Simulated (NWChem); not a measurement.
# CH₅ClOSi₂; SMILES Cl[Si@H]1CO[SiH2]1

```xyz
10

Cl     0.1739     2.2969    -0.2922
Si    -0.1190     0.4431     0.6244
C     -1.4479    -0.7163    -0.1830
O     -0.6662    -1.9300    -0.3109
Si     0.9817    -1.5034    -0.0761
H     -0.3179     0.6966     2.0947
H     -2.3496    -0.9120     0.4378
H     -1.7906    -0.3456    -1.1757
H      1.7829    -1.4465    -1.3511
H      1.6597    -2.4571     0.8695
```
Atoms are numbered in this order, from 1.

All runs: NWChem. Pople sets run with spherical d functions. All runs use the structure optimised with PBE-D3(BJ)/def2-SVP. Level B3LYP/6-31G*: energy and gradient on several grids; changes count from the extra-fine grid, which is no exact limit either.

```json
[
 {"grid": "xcoarse", "size of the energy change (μHa)": "1000", "largest change of a gradient component (μHa/bohr)": "3000"},
 {"grid": "coarse", "size of the energy change (μHa)": "< 10", "largest change of a gradient component (μHa/bohr)": "300"},
 {"grid": "medium", "size of the energy change (μHa)": "< 10", "largest change of a gradient component (μHa/bohr)": "80"},
 {"grid": "fine", "size of the energy change (μHa)": "< 10", "largest change of a gradient component (μHa/bohr)": "< 30"},
 {"grid": "xfine", "size of the energy change (μHa)": "< 10", "largest change of a gradient component (μHa/bohr)": "< 30"}
]
```
